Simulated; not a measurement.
Input file for the program: R-PBE/def2-TZVPPD on CH3Cl (SMILES CCl) with ghost functions, monomers drawn apart or pushed together. Files ending in .json are basis or fitting sets from the Basis Set Exchange.

Input for the program:
```yaml
crystal:
  periodic: [false, false, false]
  atoms:
    - {symbol: C, position_ang: [-0.53113866, -0.63838801, 4.36315034]}
    - {symbol: Cl, position_ang: [-0.52820930, 1.09899645, 3.90559411]}
    - {symbol: H, position_ang: [-0.53566973, -1.22316493, 3.44836342]}
    - {symbol: H, position_ang: [0.36318279, -0.83663091, 4.94577339]}
    - {symbol: H, position_ang: [-1.42265095, -0.83211308, 4.95159406]}
basis:
  gaussian:
    orbitals: def2-TZVPPD.json
    ghost_atoms:
      - {symbol: P, position_ang: [-0.56684212, -0.29835991, 0.01333180]}
      - {symbol: H, position_ang: [-0.58361904, -0.45658867, -1.39713264]}
      - {symbol: H, position_ang: [-1.60489288, 0.66495998, 0.01556247]}
      - {symbol: H, position_ang: [0.46467705, 0.67164931, -0.00980295]}
hamiltonian:
  xc: {name: PBE}
scf: {lower_state_search: off}
```

Program output:

```
Functional definition: PBE
[...]
these checks for a lower state are left out or cut short: stability, starts, cluster_reference, orbital_swaps, neighbouring_geometries, increment
integrals: 0.15 GiB planned
1142 factors; their error is unknown
mean field: 0.99 GiB planned
mean field evaluation 1: about -13596.8554 eV, gradient 5.1e1 eV
mean field evaluation 2: about -13587.1914 eV, gradient 7.5e1 eV
mean field evaluation 4: about -13602.7601 eV, gradient 3.4e0 eV
mean field evaluation 8: about -13602.7841 eV, gradient 3.1e-2 eV
mean field evaluation 16: about -13602.7629 eV, gradient 7.3e-6 eV
mean field -13602.76289809 eV, -499.8923162208 hartree, gradient 2.5e-6 eV, S^2 0.000000; 0 other end points of the search recorded, 0 dependent functions left out
reference -13602.76295024 eV, -499.8923181373 hartree; 13, 13 occupied and 225, 225 virtual orbitals, 1142 factors
Total energy: -13602.76295024 eV, -499.8923181373 hartree
Checks for a lower state left out: stability, starts, cluster_reference, orbital_swaps, neighbouring_geometries, increment
```

The calculation finished and met its thresholds.

Cost: roughly 1.8 core-seconds.
